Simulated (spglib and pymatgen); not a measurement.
## Ho$_{2}$Te$_{5}$ in Cmcm

Space group Cmcm (No. 63); a = 4.3797 Å, b = 43.7309 Å, c = 4.3816 Å, α = 90.00°, β = 90.00°, γ = 90.00°

```tsv
atom	site	symmetry	x	y	z
Ho	4c	m2m	0.0000	0.0997	0.2500
Ho	4c	m2m	0.0000	0.3064	0.2500
Te	4c	m2m	0.0000	0.0442	0.7500
Te	4c	m2m	0.0000	0.5442	0.2500
Te	4c	m2m	0.5000	0.2500	0.2500
Te	4c	m2m	0.0000	0.1735	0.2500
Te	4c	m2m	0.0000	0.3785	0.2500
```

**Question.** What layers does a cut along (001) meet, and what is the surface unit cell?

**Answer.** Surface mesh 4.380 Å × 21.975 Å, angle 95.7°, area 95.76 Å². The stacking repeats (up to a lateral shift) every 4.382 Å. Layers (atoms within 0.1 Å grouped), per mesh:

```tsv
layer	height (Å)	atoms	gap to next (Å)
1	0.00	Ho2 Te5	2.19
2	2.19	Ho2 Te5	2.19
```

Structure: Materials Project mp-1105026, relaxed with DFT. (spglib and pymatgen; tolerance 0.01 Å.)
